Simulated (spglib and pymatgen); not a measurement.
## Na3AlF6: one structure

Na$_{3}$AlF$_{6}$: trigonal, a = 5.5226 Å, b = 5.5226 Å, c = 13.2560 Å, α = 90.00°, β = 90.00°, γ = 120.00°.

Task: Compute d for (-1 1 2) and (-1 2 0) and their interplanar angle.

Result: d(-1 1 2) = 3.878 Å, d(-1 2 0) = 2.761 Å, angle between normals 45.4°; both lie in the zone [-4 -2 -1].

Task: Compute d for (3 -1 -1) and (011) and their interplanar angle.

Result: d(3 -1 -1) = 1.791 Å, d(011) = 4.499 Å, angle between normals 82.5°; both lie in the zone [0 -1 1].

Task: Compute d for (130) and (1 2 -1) and their interplanar angle.

Result: d(130) = 1.326 Å, d(1 2 -1) = 1.791 Å, angle between normals 9.3°; both lie in the zone [-3 1 -1].

The structure is the DFT-relaxed one (GGA, GGA+U or r2SCAN) of Materials Project entry mp-676512. Analysis: spglib and pymatgen, 0.01 Å.
